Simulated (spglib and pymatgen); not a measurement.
```cif
data_I24Pr24Pt8
_chemical_formula_sum 'Pr24 Pt8 I24'
_space_group_name_H-M_alt 'I4122'
_space_group_IT_number 98
_space_group_name_Hall 'I 4bw 2bw'
_cell_length_a 12.66278
_cell_length_b 12.66278
_cell_length_c 12.57271
_cell_angle_alpha 90.000
_cell_angle_beta 90.000
_cell_angle_gamma 90.000
loop_
_atom_site_label
_atom_site_type_symbol
_atom_site_symmetry_multiplicity
_atom_site_Wyckoff_symbol
_atom_site_fract_x
_atom_site_fract_y
_atom_site_fract_z
_atom_site_occupancy
Pr1 Pr 16 g 0.62518 0.14439 0.02174 1
Pr2 Pr 8 d 0.10576 0.10576 0.50000 1
Pt1 Pt 8 e 0.37513 0.62487 0.00000 1
I1 I 16 g 0.12457 0.13377 0.24052 1
I2 I 8 e 0.11637 0.61637 0.25000 1
```

Problem. How many optical modes are there at Γ, of which symmetry, and which show in IR and Raman spectra?

Solution. Point group 422, 28 atoms in the primitive cell, 84 modes. Γ = 9A1 + 12A2 + 12B1 + 9B2 + 21E. Acoustic: A2 + E. IR active: 11A2 + 20E. Raman active: 9A1 + 12B1 + 9B2 + 20E. Silent: none. (Labels as in phonopy's character tables, standard setting.)

Structure: Materials Project mp-653855, relaxed with DFT. By spglib and pymatgen, symprec 0.01 Å.
